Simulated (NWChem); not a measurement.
Molecule: C3H4BFO; SMILES O=C1CB(F)C1

```xyz
10

O     -0.3991    -2.2524     0.0000
C     -0.0334    -1.0996     0.0000
C      0.1680    -0.0830     1.1542
B     -0.0031     0.9959     0.0000
F     -0.2485     2.2985     0.0000
C      0.1680    -0.0830    -1.1542
H      1.2291    -0.1061     1.4979
H     -0.4777    -0.1858     2.0485
H     -0.4777    -0.1858    -2.0485
H      1.2291    -0.1061    -1.4979
```
Atoms are numbered in this order, from 1.

Computed with NWChem. Pople sets run with spherical d functions. Coordinates come from a PBE-D3(BJ)/def2-SVP optimisation. Atomic charges in e: unrestrained fits to the electrostatic potential beside Mulliken populations; buried atoms are poorly determined by the fit.

For level Hartree-Fock/6-31G*:

- Mulliken O1 = -0.53
- Mulliken C2 = 0.54
- Mulliken C3 = -0.67
- ESP B4 = 0.76
- Mulliken B4 = 0.81
- Mulliken F5 = -0.37

Task: Estimate the same quantities for level B3LYP/def2-SVP.

Result: 
| Item | Result |
|---|---|
| Mulliken O1 | -0.17 |
| Mulliken C2 | 0.00 |
| Mulliken C3 | -0.07 |
| ESP B4 | 0.61 |
| Mulliken B4 | 0.11 |
| Mulliken F5 | -0.07 |
